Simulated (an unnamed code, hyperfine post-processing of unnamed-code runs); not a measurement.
# 7Li NMR of paramagnetic Na5LiFe2P2C2O14, part 2 of 2

Wanted: contact shifts and dipolar anisotropies of 7Li, 31P and 23Na in paramagnetic Na5LiFe2P2C2O14 at 330 K.

DFT, PBEsol+U, plane-wave PAW, default files, collinear spin, scalar-relativistic.

So far. Step 2 (All moments parallel): Spin density in the ac plane at fractional y = 0.000, with atoms of Fe and P and Na and O and C within 0.2 Å of it.

## 3. One ion reversed at a time

Above the ordering point the moments are not free: their couplings set the Weiss constant, which scales every shift. Reversing one ion measures these couplings, and shows at once how much of each shift that ion sends.

File input.yaml:

```yaml
crystal:
  lattice:
    - [5.2257337762, 0.0, 0.0]
    - [0.0, 6.6988752908, 0.0]
    - [-0.4173252262, 0.0, 8.9424243035]
  atoms:
    - { symbol: Fe, position: [0.7813549795, 0.5, 0.6487669159], spin: -3.4 }
    - { symbol: Fe, position: [0.2239454027, 0.0, 0.344321402], spin: 3.5 }
    - { symbol: P, position: [0.7244731478, 0.0, 0.5829616227] }
    - { symbol: P, position: [0.2851143991, 0.5, 0.4098673477] }
    - { symbol: Na, position: [0.7785437031, 0.0, 0.9145233053] }
    - { symbol: Na, position: [0.2672626351, 0.7565144239, 0.729167925] }
    - { symbol: Na, position: [0.2672626351, 0.2434855761, 0.729167925] }
    - { symbol: Na, position: [0.7388554663, 0.2571963157, 0.2641699805] }
    - { symbol: Na, position: [0.7388554663, 0.7428036843, 0.2641699805] }
    - { symbol: O, position: [0.3173817476, 0.0, 0.9150227589] }
    - { symbol: O, position: [0.9394310116, 0.5, 0.9378975153] }
    - { symbol: O, position: [0.5414298971, 0.5, 0.8326249597] }
    - { symbol: O, position: [0.8036681546, 0.8137359284, 0.6798330113] }
    - { symbol: O, position: [0.8036681546, 0.1862640716, 0.6798330113] }
    - { symbol: O, position: [0.1518758101, 0.5, 0.5599811466] }
    - { symbol: O, position: [0.4275487766, 0.0, 0.5552365253] }
    - { symbol: O, position: [0.581046418, 0.5, 0.4401073979] }
    - { symbol: O, position: [0.8539649812, 0.0, 0.4319298204] }
    - { symbol: O, position: [0.2071856872, 0.3162554505, 0.3102131053] }
    - { symbol: O, position: [0.2071856872, 0.6837445495, 0.3102131053] }
    - { symbol: O, position: [0.4902046862, 0.0, 0.1496282893] }
    - { symbol: O, position: [0.0668667789, 0.0, 0.1125630397] }
    - { symbol: O, position: [0.5968650981, 0.5, 0.0818891686] }
    - { symbol: C, position: [0.6948206675, 0.5, 0.9522508385] }
    - { symbol: C, position: [0.2913290817, 0.0, 0.0570137265] }
    - { symbol: Li, position: [0.2204005268, 0.5, 0.1064531755] }
magnetization:
  spin_polarized: true
kpoints:
  mp_grid: { grid: [5, 4, 3] }
scf:
  lower_state_search: "off"
  occupations: { method: fermi_dirac, width: 0.02 }
hamiltonian:
  xc: pbesol
  hubbard: [{ species: Fe, l: d, u_eff: 4 }]
output:
  efg:
    contact_densities: true
    quadrupole_moments_barn: { Na: 0.104, O: -0.02558, Li: -0.0401 }
  forces: false
```

Launch:

```bash
$ dft run input.yaml --threads 8 --pin off --max-ram 16384MiB --backend cpu --events-out ev --progress --plain --runs-dir out
```

The program printed:

```text
[a pick of lines, long numbers rounded; other set-up, energy and force rows are left out]
[...]
atom   1  Fe V_zz =   +18.180955   η = 0.4453   by run symmetry: allowed
[...]
atom   2  Fe V_zz =   +20.056282   η = 0.2542   by run symmetry: allowed
[...]
atom   3  P  V_zz =    -0.763863   η = 0.4627   by run symmetry: allowed
[...]
atom   4  P  V_zz =    +0.545510   η = 0.8418   by run symmetry: allowed
[...]
atom   5  Na V_zz =    +1.579919   η = 0.8433   by run symmetry: allowed   C_q = +3.9730 MHz
[...]
atom   6  Na V_zz =    +0.753687   η = 0.8705   by run symmetry: allowed   C_q = +1.8953 MHz
[...]
atom   7  Na V_zz =    +0.753687   η = 0.8705   by run symmetry: allowed   C_q = +1.8953 MHz
[...]
atom   8  Na V_zz =    +0.815555   η = 0.8516   by run symmetry: allowed   C_q = +2.0509 MHz
[...]
atom   9  Na V_zz =    +0.815555   η = 0.8516   by run symmetry: allowed   C_q = +2.0509 MHz
[...]
atom  16  O  V_zz =    +8.564448   η = 0.2676   by run symmetry: allowed   C_q = -5.2973 MHz
[...]
atom  17  O  V_zz =    +8.597707   η = 0.2226   by run symmetry: allowed   C_q = -5.3179 MHz
[...]
atom  18  O  V_zz =    +8.992769   η = 0.0832   by run symmetry: allowed   C_q = -5.5622 MHz
[...]
atom  19  O  V_zz =    +8.379978   η = 0.2746   by run symmetry: allowed   C_q = -5.1832 MHz
[...]
atom  20  O  V_zz =    +8.379978   η = 0.2746   by run symmetry: allowed   C_q = -5.1832 MHz
[...]
atom  21  O  V_zz =   +11.025782   η = 0.6375   by run symmetry: allowed   C_q = -6.8197 MHz
[...]
atom  22  O  V_zz =   +10.911935   η = 0.6976   by run symmetry: allowed   C_q = -6.7493 MHz
[...]
atom  23  O  V_zz =   +11.577370   η = 0.8986   by run symmetry: allowed   C_q = -7.1609 MHz
[...]
atom  24  C  V_zz =    +2.486899   η = 0.1373   by run symmetry: allowed
[...]
atom  25  C  V_zz =    +2.521339   η = 0.0652   by run symmetry: allowed
[...]
atom  26  Li V_zz =    -0.182736   η = 0.9146   by run symmetry: allowed   C_q = +0.1772 MHz
[...]
Occupation matrices written to <dir>
```

It took 61 s on 8 threads of Arm Neoverse V2, shared host; peak memory 2.7 GiB.

The parallel state has -26316.7430 eV at zero smearing. Each flip reverses one ion with all its periodic images. It gives an energy and, by half the change of the contact field, the share of that set of ions in each shift at 330 K (ppm; atoms of one site can get unlike shares):

| atom reversed | energy (eV) | change (meV) | Li | P(1) | P(2) | Na(1) | Na(2) | Na(3) | C(1) |
| --- | --- | --- | --- | --- | --- | --- | --- | --- | --- |
| Fe1 | -26316.7452 | -2.2 | 38 | 5910 | 532 | 241 | -173 | 87 | -132 |
| Fe2 | -26316.7452 | -2.2 | 78 | 1480 | 5020 | 457 | 66 | -202 | 5.3 |

In mean-field theory Θ = ΔE (S + 1) / (6 S k_B), as a plain mean over the flips, not weighted by how often each ion occurs: Θ = -6 K. Couplings between an ion and its own images are missing, and in this cell images lie no farther than 1.2 times the shortest distance between magnetic ions, so couplings that may matter are lost and this Θ is not relied on. Θ = 0 is used for the shifts.

## 4. The ladder of functionals

Spin transfer to the ligands hangs on how far the functional delocalises the open shell, so other levels show how much the fields depend on it.

Contact fields (T) with all moments parallel; times on 8 threads of Arm Neoverse V2, shared host.

```
              level  moment (μB)  time      Li  P(1)  P(2)  Na(1)    Na(2)    Na(3)
  PBEsol +U Fe 4 eV         8.00  76 s  0.0285  1.82  1.36  0.172  -0.0263  -0.0284
  PBEsol +U Fe 3 eV         8.00  69 s  0.0306  1.87  1.39  0.183  -0.0312  -0.0335
PBEsol +U Fe 5.3 eV         8.00  67 s  0.0260  1.74  1.33  0.158  -0.0215  -0.0233
```

## 5. From fields to shifts

The shift is δ = B · g μB (S + 1) / (3 k_B (T − Θ)) with g = 2; at 330 K and Θ = 0 K one tesla gives 4071 ppm. The anisotropy is a sum over point dipoles on the Fe ions, scaled alike; on atoms bound to Fe, spin in their own p shell adds an anisotropy that this leaves out.

```csv
site,nucleus,δ_iso (ppm),reduced anisotropy (ppm),asymmetry
Li,7Li,116,-488,0.51
P(1),31P,7390,-710,0.82
P(2),31P,5560,-720,0.83
Na(1),23Na,699,462,0.91
Na(2),23Na,-107,575,0.48
Na(3),23Na,-116,580,0.49
C(1),13C,-127,1570,0.05
C(2),13C,-818,1860,0.04
O(1),17O,446,618,0.18
O(2),17O,3550,1730,0.02
O(3),17O,10100,3080,0.15
O(4),17O,14500,3030,0.04
O(5),17O,8270,3240,0.20
O(6),17O,12100,2580,0.23
O(7),17O,12900,2670,0.22
O(8),17O,11900,3310,0.20
O(9),17O,14300,2970,0.04
O(10),17O,8040,2440,0.21
O(11),17O,9570,2960,0.05
O(12),17O,534,552,0.25
```

The reduced anisotropy is δ_zz − δ_iso, with zz the principal value farthest from δ_iso. The Weiss constant adds its own doubt: exchange couplings from semilocal functionals with a U can miss even their sign, and a Θ lower by 100 K would lower every shift by 23 %.

7Li MAS at 9.4 T (155.6 MHz), 20 kHz, 330 K; contact and dipolar shift alone, no orbital or quadrupolar part; lines under 1.5 % of the strongest are left out. NMR lines, with heights relative to the strongest:

| position (ppm) | label | intensity |
| --- | --- | --- |
| -526.8 | Li -5 | 1.8 |
| -398.3 | Li -4 | 7.4 |
| -269.7 | Li -3 | 22 |
| -141.1 | Li -2 | 46 |
| -12.5 | Li -1 | 40 |
| 116.0 | Li centre | 56 |
| 244.6 | Li +1 | 100 |
| 373.2 | Li +2 | 44 |
| 501.8 | Li +3 | 12 |
| 630.3 | Li +4 | 2.7 |

31P MAS at 9.4 T (162.2 MHz), 20 kHz, 330 K; contact and dipolar shift alone, no orbital or quadrupolar part; lines under 1.5 % of the strongest are left out. NMR lines, with heights relative to the strongest:

```csv
position (ppm),label,intensity
4693.5,P(2) -7,3.4
4816.8,P(2) -6,11
4940.2,P(2) -5,28
5063.5,P(2) -4,50
5186.8,P(2) -3,65
5310.2,P(2) -2,40
5433.5,P(2) -1,70
5556.8,P(2) centre,99
5680.2,P(2) +1,82
5803.5,P(2) +2,71
5926.8,P(2) +3,67
6050.1,P(2) +4,49
6173.5,P(2) +5,21
6296.8,P(2) +6,6.9
6420.1,P(2) +7,1.8
6531.1,P(1) -7,3.0
6654.4,P(1) -6,10
6777.7,P(1) -5,26
6901.1,P(1) -4,49
7024.4,P(1) -3,66
7147.7,P(1) -2,42
7271.1,P(1) -1,70
7394.4,P(1) centre,100
7517.7,P(1) +1,83
7641.1,P(1) +2,73
7764.4,P(1) +3,68
7887.7,P(1) +4,47
8011.0,P(1) +5,19
8134.4,P(1) +6,6.3
8257.7,P(1) +7,1.6
```

## 6. Summary of results

| Item | Value |
| --- | --- |
| spin of Fe | 2.00 |
| Weiss constant, mean field (rough, not used) | -6 K |
| 7Li contact shift at 330 K, Θ = 0 K | 116 ppm |
| 31P contact shift at 330 K, Θ = 0 K | 7390, 5560 ppm |
| 23Na contact shift at 330 K, Θ = 0 K | 699, -107, -116 ppm |
| 13C contact shift at 330 K, Θ = 0 K | -127, -818 ppm |

At 330 K the Fe moments shift 7Li on Li by 116 ppm, 31P on P(1) by 7390 ppm, 31P on P(2) by 5560 ppm, 23Na on Na(1) by 699 ppm, 23Na on Na(2) by -107 ppm and 23Na on Na(3) by -116 ppm, scaled with a pure Curie law. No measured Weiss constant is at hand, and the one from single flips is too rough to scale with, so the shifts are given for a pure Curie law; each 30 K of Θ would move them by about 9 %. Over the levels shown that keep the moment, the field at Li runs from 0.0260 T (PBEsol +U Fe 5.3 eV) to 0.0306 T (PBEsol +U Fe 3 eV). 1 further run of this session (trial settings, or flips that did not finish) is not shown. The shift of Na(2), Na(3), C(1) and C(2) is negative: the spin density at the nucleus is opposite to the Fe moments, the mark of spin polarisation outweighing delocalisation. All this holds only well above the ordering temperature and the strongest exchange, neither of which is computed. The orbital (chemical) shift and the pseudocontact shift from g anisotropy are not included. The moment is taken as spin only; Fe in this state can carry an orbital part, which raises the real effective moment. For anions bound to the magnetic ion the point-dipole anisotropy lacks the spin in their own p orbitals, and their lines are broad and relax fast. On O(1) and O(12) total and valence fields differ by over a quarter of the total (by up to 0.63 times the total); that core part hangs on the functional and on the program's treatment of the cores, and where it exceeds the total neither size nor sign of the shift is settled. The dipole sum is for a spherical crystallite; bulk susceptibility, which broadens real lines, and quadrupolar couplings are left out.

[Logs are printed without paths, hosts, clocks, repeated set-up lines and the standing remarks that a program may print on its own settings, such as how far it seeks lower states.]

[Hosts, paths, dates, database ids (printed as entryN), source tags and the programs' standing remarks are cut or masked in the printed files.]
